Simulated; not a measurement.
# PbS2 monolayer (2H): phonons and vibrational spectra, part 2 of 2

How does PbS2 monolayer (2H) vibrate, and is this structure a minimum?

DFT LDA, scalar-relativistic, plane waves, PAW.

So far. Step 4 (Relaxing to small forces for the phonons): The largest force component left is 0.21 meV/Å, within the tolerances set. Step 5 (Linear response at the zone centre): Before it was imposed, the acoustic sum rule was missed by 4.5e-5 eV/Å². Small misses are needed for a sound result but don't prove that mesh and cutoff are converged. The lowest optical mode is imaginary, 141.8i cm⁻¹, so the energy falls along it.

### 6. Phonons on a q mesh

Stability and thermal properties need the whole zone. Linear response on a 3×3×1 q mesh gives force constants as far as a supercell of that size would.

input.yaml

```yaml
crystal:
  lattice:
    - [3.6655333949, 0.0, 0.0]
    - [-1.8327666974, 3.1744450384, 0.0]
    - [0.0, 0.0, 30.0]
  atoms:
    - { symbol: Pb, position: [0.3333333333, 0.6666666667, 0.3333333333] }
    - { symbol: S, position: [0.6666666667, 0.3333333333, 0.388475928] }
    - { symbol: S, position: [0.6666666667, 0.3333333333, 0.2781907386] }
  periodic: [true, true, false]
kpoints:
  mp_grid: { grid: [12, 12, 1] }
hamiltonian:
  xc: lda
scf:
  occupations: { method: gaussian, width: 0.01 }
output:
  eigenvalues: true
phonons:
  method: dfpt
  qmesh: [3, 3, 1]
  temperatures: { t_max: 1000, t_step: 50 }
  qpath:
    path:
      - [0.0, 0.0, 0.0]
      - [0.5, 0.0, 0.0]
      - [0.33333333, 0.33333333, 0.0]
      - [0.0, 0.0, 0.0]
    npoints: 10
```

The run is started by

```bash
dft run input.yaml --threads 8 --pin off --max-ram 14336MiB --backend cpu --events-out ev --progress --plain --runs-dir out
```

Numbers of over 12 decimals in the logs are rounded to 6 here.

Output:

```text
[...]
Crystal: 3 atoms, lattice volume = 349.081 Å³
Basis set: ecut = 420 eV, 6785 PW (Γ), exchange–correlation on 50×50×432 points (8 copies of the dense FFT grid, shifted against one another)
Bands: 17, of which v1, the nominal top of the filled ones, is band 13 counted from 1 (12 counted from 0)
Symmetry: 12 space group operations
k-points: 19 of 144 (time reversal used)
[...]
SCF iter   1: F=—  HF=-13340.519089 eV  |F-HF|=—  |Δ(HF+E_count)|=         —  Δρ=2.38e-3  dr2=1.40e-2  ethr=1.77e-3  ⟨swp⟩=16.7  Hψ=3539  notcnv=0
[...]
SCF iter  10: F=-13340.517308 eV  HF=-13340.517308 eV  |F-HF|=3.64e-12  |Δ(HF+E_count)|=  3.64e-12  Δρ=2.69e-8  dr2=3.07e-12  ethr=1.00e-12  ⟨swp⟩=10.1  Hψ=2724  notcnv=0
SCF 1 converged in 10 iterations: F = -13340.517308 eV  dr2 = 3.07e-12
[...]
NSCF: frozen V_eff on 19 k-points
[...]
DFPT response loops at q = (0, 0, 0) (fractional): preconditioner auto → none (the input reference at scf.mixing.eps_inf says where Resta's filter doesn't serve); β = 0.50; Broyden in place of MSR1
[...]
SCF converged after 10 iterations
Free energy (F): -13340.517308 eV
[...]
Internal energy: -13340.517308 eV  (E = F + TS)
E sigma→0 (E₀):  -13340.517308 eV
Fermi energy:    -6.577066 eV
[...]
--- Band table (eV; the first three rows and the last of 19) ---
  k-point 0: bands = [... 9 lower, -7.2059, -7.2059, -6.6121, -6.6121, -6.2203, -2.2493, -1.3067, -1.3067]
  k-point 1: bands = [... 9 lower, -7.8343, -7.3325, -6.9475, -6.6455, -5.7714, -1.8921 (-1.8921°), -1.7592, -1.1823]
  k-point 2: bands = [... 9 lower, -8.1484, -7.6494, -7.4762, -6.7342, -5.4153, -2.4590, -1.2290, -0.9286]
  k-point 18: bands = [... 9 lower, -9.9813, -9.5633, -8.4717, -6.7476, -5.7521, -3.6939, 0.0744, 0.1363]
  ° read free of the cell's end (the report's vacuum.weakly_bound_levels)
--- Phonons (Γ-DFPT): 4 representative perturbations + reference (Σ response iterations 20) ---
  ASR residual: 3.132e-5 → 0.000e0 eV/Å²; symmetrization residual: 9.370e-6 eV/Å²
  ASR residual per site (eV/Å²): 2.06e-5 3.13e-5 3.13e-5
  Γ frequencies (cm⁻¹): -141.82 -141.82 0.00 0.00 0.00 167.67 167.67 279.66 327.33
--- Phonons (arbitrary-q DFPT): 3 irreducible q on the 3×3×1 mesh ---
  q = [0.0000, 0.0000, 0.0000] (star 1, of the zone-centre solve; hermiticity 1.33e-6, symmetrization 3.04e-11): -141.82 -141.82 -0.00 0.00 0.00 167.67 167.67 279.66 327.33
  q = [0.0000, 0.3333, 0.0000] (star 6, 6 solved perturbations on 78 of 144 k-point pairs; hermiticity 2.08e-6, symmetrization 4.26e-10): -122.65 -13.06 58.95 123.38 164.28 179.71 230.43 232.13 319.85
  q = [0.3333, 0.3333, 0.0000] (star 2, 4 solved perturbations in 218 linear systems a pass and spin channel, the states on 78 of 144 k-point pairs; hermiticity 1.59e-6, symmetrization 1.23e-7): 10.97 101.11 122.49 152.17 153.85 209.43 214.13 223.47 315.53
  sum rule: each row above includes the acoustic sum rule's correction from the zone centre's row sums; it moved no ω² by more than (0.52 cm⁻¹)²
  mesh force constants: q→R imaginary residual 0.00e0; ASR residual 3.132e-5 → 0.000e0 eV/Å²; symmetrization residual 8.882e-15 eV/Å²
  interpolated dispersion: 31 rows × 9 modes
  density of states and harmonic sums: on the 21×21×1 q-mesh, interpolated from the force constants of a 3×3×1 supercell (no non-analytic term)
  largest difference from the sums on the solved wave vectors: F 1.41e-1 eV, S 1.87e-4 and C_V 5.13e-5 eV/K
  zero-point energy: 0.081649 eV/cell   skipped modes (ω ≤ 0): 69, of them read as no rigid motion or as one in doubt: 66 (1.351e0 modes/cell left out, lowest -141.82 cm⁻¹)   left out of the sums: 1.51e-1 of the cell's modes: C_V's classical limit lies that fraction below 3 k_B per atom; for a crystal, a wire or a layer, F and S can be off by more, and a phonons.interpolated_qmesh denser along its periods is the remedy for the sampling
```

It took 1.7 min on 8 threads of Arm Neoverse V2, shared host; peak memory 1.6 GiB; 13 min of CPU time.

Numbers from this step:

* sum-rule residual before enforcement: 3.13e-5 eV/Å²
* lowest frequency on the path: -141.8 cm⁻¹
* highest frequency on the path or at a solved wavevector: 327.3 cm⁻¹
* lowest mode on the q mesh (acoustic modes at Γ apart): -141.8 cm⁻¹

Frequencies (cm⁻¹) solved at each irreducible wavevector; negative means imaginary. Frequencies by wavevector, by row:

```tsv
q in reciprocal lattice units	star	mode 1	mode 2	mode 3	mode 4	mode 5	mode 6	mode 7	mode 8	mode 9
0 0 0	1	-141.8	-141.8	0	0	0	167.7	167.7	279.7	327.3
0 0.3333 0	6	-122.7	-13.1	59	123.4	164.3	179.7	230.4	232.1	319.9
0.3333 0.3333 0	2	11	101.1	122.5	152.2	153.8	209.4	214.1	223.5	315.5
```

Interpolated from a 3×3×1 q mesh, without the LO-TO term. Phonon branches along the path, in cm⁻¹:

```tsv
point	branch 1	branch 2	branch 3	branch 4	branch 5	branch 6	branch 7	branch 8	branch 9
Γ	-142	-142	0	0	0	168	168	280	327
halfway	-131	-37	51	99	110	176	214	248	322
M	-111	21	63	145	182	206	218	244	318
halfway	-63	70	80	136	194	195	214	237	317
K	11	101	122	152	154	209	214	224	316
halfway	-115	12	64	105	128	184	218	240	321
Γ	-142	-142	0	0	0	168	168	280	327
```

The phonon branches as a text plot (rows in cm⁻¹):

```
    318 |********************************************************
    298 |
    278 |*****                                             ******
    259 |     ****                                    *****
    239 |         ********************       *****  **
    220 |         ************************************
    200 |       **      **************************    *****
    181 |   **********************  ****     *******************
    161 |*****                          *****     **       ******
    142 |           **  *************   *
    122 |           ****             *****************
    103 |         **                 **********     **
     83 |       **                ****       *****    ***
     63 |     ****  ****************           *******   **
     44 |   ********            **                **  *******
     24 | ****          ********                           *****
      5 |***                            ***         **       ****
    -15 |           ****              **   **
    -34 |         **                 *       **       ***
    -54 |       **                 **
    -73 |                         *            ***       **
    -93 |     **                **                **
   -112 |   **        **********                    **     **
   -132 |*************                                ***********
         Γ                   M           K                      Γ
```

The phonon density of states has structure finer than the step of the table below, so its rows give means over 20 cm⁻¹, whole bins alone (the curve runs from -142 to 328 cm⁻¹). Peaks (cm⁻¹: height): -137.5: 0.0195, 62.5: 0.0463, 127.5: 0.0364, 182.5: 0.0675, 232.5: 0.0596, 317.5: 0.124.

Tetrahedra on a 21×21×1 mesh, mean over bins of 5 cm-1. Interpolated from a 3×3×1 q mesh. The phonon density of states by wavenumber; means over each step:

```tsv
wavenumber (cm⁻¹)	phonon density of states (1/cm⁻¹/cell)
-120	0.0161
-100	0.0120
-80	0.00745
-60	0.00651
-40	0.00684
-20	0.00579
0	0.00444
20	0.0145
40	0.0187
60	0.0324
80	0.0242
100	0.0153
120	0.0221
140	0.0211
160	0.0103
180	0.0503
200	0.0320
220	0.0443
240	0.0343
260	0.00740
280	0.00282
300	1.2e-5
```

The partial phonon density of states has structure finer than the step of the table below, so its rows give means over 10 cm⁻¹, whole bins alone (the curve runs from -152 to 347 cm⁻¹). Peaks (cm⁻¹: height): Pb -29.4: 0.00903, 23.9: 0.0188, 45.9: 0.0202, 64.7: 0.0338, 127.5: 0.0274, 180.8: 0.00757; S -114.2: 0.0189, 180.8: 0.053, 231.0: 0.0498, 318.9: 0.0829.

Phonopy on the run's constants, 17x17x1 mesh, Gaussian sigma 3.6 cm-1. Interpolated from a 3×3×1 q mesh. Partial phonon density of states against wavenumber; means over each step; values in 1/cm⁻¹/cell:

```tsv
wavenumber (cm⁻¹)	Pb	S
-140	2.1e-5	0.0131
-130	8.1e-5	0.0158
-120	2.1e-4	0.0161
-110	3.8e-4	0.0163
-100	5.8e-4	0.00872
-90	0.00120	0.0104
-80	0.00106	0.00448
-70	0.00164	0.00379
-60	0.00317	0.00484
-50	0.00352	0.00325
-40	0.00326	0.00177
-30	0.00749	0.00297
-20	0.00303	9.6e-4
-10	0.00211	4.4e-4
0	0.00467	9.9e-4
10	0.00450	0.00110
20	0.0147	0.00316
30	0.0138	0.00301
40	0.0154	0.00426
50	0.0173	0.00461
60	0.0264	0.00576
70	0.0281	0.00785
80	0.0187	0.00467
90	0.0134	0.00362
100	0.0103	0.00510
110	0.00891	0.00591
120	0.0161	0.00538
130	0.0248	0.00414
140	0.0169	0.00694
150	0.00334	0.00309
160	7.5e-4	0.00826
170	0.00429	0.0251
180	0.00701	0.0484
190	0.00457	0.0405
200	0.00232	0.0289
210	0.00187	0.0309
220	0.00298	0.0423
230	0.00286	0.0473
240	0.00186	0.0330
250	0.00140	0.0103
260	0.00136	0.00598
270	0.00132	0.00493
280	6.3e-4	0.00213
290	2.1e-5	6.8e-5
300	1.8e-6	7.0e-5
310	4.2e-4	0.0174
320	0.00127	0.0659
330	1.3e-4	0.0146
340	0	1.3e-4
```

Symmetry leaves 3 wavevectors to solve. The lowest mode among them, the acoustic zeros apart, lies at Γ and is imaginary, 141.8i cm⁻¹, so the energy falls along it.

### 7. Isotope substitution, element Pb, natural mass 207.2 amu

An isotope changes the mass and not the force constants, so no new electronic calculation is needed; the shifts show which modes move this element.

The same force constants with the mass of Pb changed from 207.200 to 203.973 u (phonopy, no LO-TO term). Both lists are sorted by frequency; levels can cross, so a row need not hold one and the same mode. Modes under 3 cm⁻¹ are left out. Isotope shifts, by row:

```tsv
q	rank	natural mass (cm⁻¹)	changed mass (cm⁻¹)
0 0 0	1	-141.8	-141.8
0 0 0	2	-141.8	-141.8
0 0 0	6	167.7	168
0 0 0	7	167.7	168
0 0 0	8	279.7	280.2
0 0 0	9	327.3	327.3
0 0.3333 0	1	-122.7	-122.7
0 0.3333 0	2	-13.06	-13.14
0 0.3333 0	3	58.95	59.35
0 0.3333 0	4	123.4	124.3
0 0.3333 0	5	164.3	164.3
0 0.3333 0	6	179.7	179.9
0 0.3333 0	7	230.4	230.6
0 0.3333 0	8	232.1	232.3
0 0.3333 0	9	319.9	319.9
0.3333 0.3333 0	1	10.97	11.04
0.3333 0.3333 0	2	101.1	101.9
0.3333 0.3333 0	3	122.5	123.4
0.3333 0.3333 0	4	152.2	152.2
0.3333 0.3333 0	5	153.8	154.1
0.3333 0.3333 0	6	209.4	209.4
0.3333 0.3333 0	7	214.1	214.1
0.3333 0.3333 0	8	223.5	223.5
0.3333 0.3333 0	9	315.5	315.6
```

A mode of this element alone would shift by +0.79 %. The highest zone-centre frequency without the field goes from 327.3 to 327.3 cm⁻¹ (+0.0 %).

### 8. Another isotope, element S, natural mass 32.06 amu

The same for S, from 32.06 to 33.97 u.

A mode of this element alone would shift by -2.85 %. The highest zone-centre frequency without the field goes from 327.3 to 318.0 cm⁻¹ (-2.9 %).

### 9. Results

| Item | Value |
| --- | --- |
| space group after relaxation (within 0.01 Å) | P-6m2 |
| area per atom | 3.88 Å² |
| gap on the k-mesh | 0.0705 eV |
| highest optical mode at the zone centre (no LO-TO term) | 327 cm⁻¹ |
| lowest optical zone-centre mode | -142 cm⁻¹ |
| lowest mode on the q mesh (acoustic modes at Γ apart) | -142 cm⁻¹ |
| highest frequency on the path or at a solved wavevector | 327 cm⁻¹ |
| imaginary modes on the 3×3×1 q mesh | yes |

What this shows: Modes are clearly imaginary (beyond 10i cm⁻¹) at 2 of the 3 irreducible wavevectors, most at Γ (141.8i cm⁻¹), so this structure is not a minimum of the energy. Without the field, the optical modes at Γ span -142 to 327 cm⁻¹ (negative means imaginary). The highest mode in this list at Γ, 327.3 cm⁻¹, is mostly motion of S (100 % of the kinetic energy). In a sheet or slab the interpolated bending branch near Γ is rough, since the rotational sum rule isn't imposed. Spin-orbit coupling is left out, which can matter for the heavy elements here. The starting cell was built on a prototype and not taken from a measurement. These are harmonic frequencies at zero temperature: anharmonic shifts, linewidths and thermal expansion are left out.

[Logs are printed without paths, hosts, clocks, repeated set-up lines and the standing remarks that a program may print on its own settings, such as how far it seeks lower states.]

[Hosts, paths, dates, database ids (printed as entryN), source tags and the programs' standing remarks are cut or masked in the printed files.]
